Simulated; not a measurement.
The gradient vanishes at this geometry of Ge2(CH3)2.

```xyz
10

Ge    -0.0991     0.0000    -1.0991
Ge     0.0991     0.0000     1.0991
C     -1.7471     0.0000    -2.1822
H     -1.4555     0.0000    -3.2341
H     -2.3350    -0.8942    -1.9778
H     -2.3350     0.8942    -1.9778
C      1.7471     0.0000     2.1822
H      1.4555     0.0000     3.2341
H      2.3350    -0.8942     1.9778
H      2.3350     0.8942     1.9778
```
Charge 0, spin multiplicity 1.

### Question
Is this stationary point a minimum or a saddle point for PBE0-D3(BJ)/def2-TZVP, restricted as run? Give the evidence from the Hessian.

### Answer
Saddle of order 2, 42i, 40i cm⁻¹. Modes (cm⁻¹): 42i, 40i, 62, 63, 162, 309, 572, 584, 714, 743, 754, 774 (the lowest ones). The lowest imaginary mode moves mainly H6, H5, H10, H9, H4. Stepping along it and relaxing lowers the energy by 0.21 kcal/mol: the network is kept, and the end is three-dimensional, 9 bonds (2 C with 4 neighbours, 2 Ge with 2 neighbours), SMILES [CH3][Ge]#[Ge][CH3] (that point against this one: another conformation, Ge–Ge–C–H torsions 8/112/127° against 61/180°), and the point group is then C2 (minimum). The finite-difference Hessian keeps the D3 coordination weights fixed. Another start of this set ends 6.99 kcal/mol lower than the final point (three-dimensional, 9 bonds (2 C with 4 neighbours, 1 Ge with 1 neighbour, 1 Ge with 3 neighbours); C2v).
